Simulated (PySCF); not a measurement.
Gas-phase reaction: 2 GeO₂ = Ge₂O₂ + 2 O

Computed with PySCF and rigid-rotor harmonic-oscillator thermochemistry at 1 bar. † marks an energy on the PBE0/def2-TZVP geometry and frequencies. CCSD(T) freezes the core. Open shells (unrestricted): O (multiplicity 3); the rest are closed-shell singlets. Spin-orbit splitting is ignored; it lowers the true energy and changes the entropy of O. Ge: all electrons, no relativistic terms. GeO₂, Ge₂O₂: computed as isolated molecules; such fragments, hydroxides, amides, oligomers or adducts are transient or little studied in the gas. CCSD(T) isn't extrapolated to the basis-set limit. Warning, large T1 diagnostic: GeO₂ (CCSD(T)/def2-TZVPP†).

r2SCAN/def2-TZVP† gives ΔH°(298 K) = 409 kJ.

Q: What do CCSD(T)/def2-TZVPP†, M06-2X/def2-TZVP†, ωB97X-V/def2-TZVP† give?

A: CCSD(T)/def2-TZVPP†: 363 kJ; M06-2X/def2-TZVP†: 331 kJ; ωB97X-V/def2-TZVP†: 348 kJ. For scale, ΔH°(298 K) is 409 kJ at this level, 331 kJ at ωB97M-V/def2-TZVP†, and runs from -256 to 1172 kJ over the 20 levels computed.
